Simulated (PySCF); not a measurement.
Gas-phase reaction: 2 SiHCl₂ + SiH₄ = 2 SiH₂Cl + SiH₂Cl₂

Computed with PySCF and rigid-rotor harmonic-oscillator thermochemistry at 1 bar. † marks an energy on the PBE0/def2-TZVP geometry and frequencies; other levels use their own. MP2 and CCSD(T) freeze the core. 6-31G* has spherical d functions here. Open shells (unrestricted): SiHCl₂ (multiplicity 2), SiH₂Cl (multiplicity 2); the rest are closed-shell singlets. SiHCl₂, SiH₂Cl: computed as isolated molecules; such fragments, hydroxides, amides, oligomers or adducts are transient or little studied in the gas. MP2 isn't extrapolated to the basis-set limit; its ΔH°(298 K) is 4.7 kJ in def2-SVP and 4.8 kJ in def2-TZVPP. CCSD(T) isn't extrapolated to the basis-set limit; its ΔH°(298 K) is 5.8 kJ in def2-SVP and 5.3 kJ in def2-TZVPP. The harmonic model lacks anharmonicity and excited electronic states, which grow with temperature; levels with a mode under 35 cm⁻¹ are left out.

| level | ΔE electronic, kJ | ΔH°(298 K), kJ | ΔS°(298 K), J/K | ΔG°(1200 K), kJ |
|---|---|---|---|---|
| CCSD(T)/def2-SVP† | 6 | 6 | 13 | -10 |
| HF/6-31G* | -5 | -5 | 14 | -21 |
| M06-2X/def2-TZVP† | 7 | 7 | 13 | -9 |
| MP2/def2-TZVPP† | 5 | 5 | 13 | -11 |
| PBE/def2-SVP | 19 | 19 | 13 | 4 |
| ωB97X-V/def2-TZVP† | 8 | 8 | 13 | -8 |
ΔH° is lowest at HF/6-31G* and highest at PBE/def2-SVP. No reference value is set beside these.
